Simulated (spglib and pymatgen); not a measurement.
Space group P2₁/c (No. 14); a = 5.470 Å, b = 5.589 Å, c = 9.518 Å, α = γ = 90.00°, β = 124.95°

```csv
atom,site,symmetry,x,y,z
Ca,4e,1,0.2620,0.0451,0.2515
Ta,2c,-1,0.0000,0.0000,0.5000
Cr,2b,-1,0.5000,0.5000,0.5000
O,4e,1,0.1622,0.4747,0.2487
O,4e,1,0.2512,0.7902,0.0467
O,4e,1,0.3362,0.2941,0.0437
```

### Question
Treat the ions as point charges Ca +2, Ta +5, Cr +3, O -2: what are the Madelung potentials and the lattice sum per formula unit?

### Answer
Ewald energy -367.18 eV per Ca2TaCrO6 (-35428 kJ/mol). Potentials: Ca (4e) -21.28 V, Ta (2c) -50.60 V, Cr (2b) -36.97 V, O (4e at 0.162, 0.475, 0.249) 23.87 V, O (4e at 0.251, 0.790, 0.047) 23.69 V, O (4e at 0.336, 0.294, 0.044) 23.78 V (zero of potential: the cell average). This is the point-charge term alone, without repulsion, polarisation or covalency.

The structure is the DFT-relaxed one (GGA, GGA+U or r2SCAN) of Materials Project entry mp-1214103. Worked out with spglib and pymatgen to 0.01 Å.
